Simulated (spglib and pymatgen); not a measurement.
The cell below is in an arbitrary setting: basis, origin, orientation and order of atoms are not standard.

```xyz
24
Lattice="-0.6708 0.0000 13.5674 0.6708 6.9056 -13.5674 -6.8002 6.9056 -13.5674" Properties=species:S:1:pos:R:3 pbc="T T T"
Br    -3.4128     6.4145    -7.3071
Br    -4.0584     8.6055   -12.4900
Br    -5.7707     9.8266   -15.9432
Br    -5.7558     5.4234     2.7679
Br    -1.3135     1.9299     7.6992
Br    -1.6624     5.3752    -4.0018
Br    -6.1062     8.8762    -9.1595
Br    -3.7483     5.3827    -0.5234
Br    -3.7230    10.0974   -19.2737
Br    -0.9780     2.9617     0.9155
Br    -1.3270     6.4220   -10.7856
Br    -5.4203     6.3738    -4.0158
Br     0.0030     6.6446    -0.6853
Br    -3.0639     2.9692     4.3939
Br    -2.0576     8.8280   -15.9572
Br     0.3384     5.1527    -7.4690
Fe    -3.6388     5.3855    -5.2252
Fe    -3.3033     6.4118   -12.0089
Fe    -1.0875     2.9590     5.6173
Fe    -0.7521     1.9327    -1.1664
Li    -4.9496     7.5359    -1.5035
Li    -3.9434    11.1669   -21.8547
Li    -6.2414    10.9887   -18.4555
Li    -6.5769     7.7141   -11.6718
```

### Question
Find the space group, the conventional cell and the occupied Wyckoff positions.

### Answer
Monoclinic, point group 2/m, Pearson symbol mP24; the primitive cell holds 24 atoms. Sites, in one of the equivalent choices of origin:

Space group P2₁/c (No. 14); a = 7.4710 Å, b = 6.9056 Å, c = 13.5840 Å, α = 90.00°, β = 92.83°, γ = 90.00°

| atom | site | symmetry | x | y | z |
|---|---|---|---|---|---|
| Li | 4e | 1 | 0.8575 | 0.4871 | 0.1253 |
| Fe | 4e | 1 | 0.2934 | 0.6757 | 0.1004 |
| Br | 4e | 1 | 0.4340 | 0.1742 | 0.3094 |
| Br | 4e | 1 | 0.0629 | 0.8188 | 0.1896 |
| Br | 4e | 1 | 0.6902 | 0.1753 | 0.0530 |
| Br | 4e | 1 | 0.1891 | 0.3580 | 0.0650 |

Coordinates from mp-1211043 of the Materials Project (computed, not measured). By spglib and pymatgen, symprec 0.01 Å.
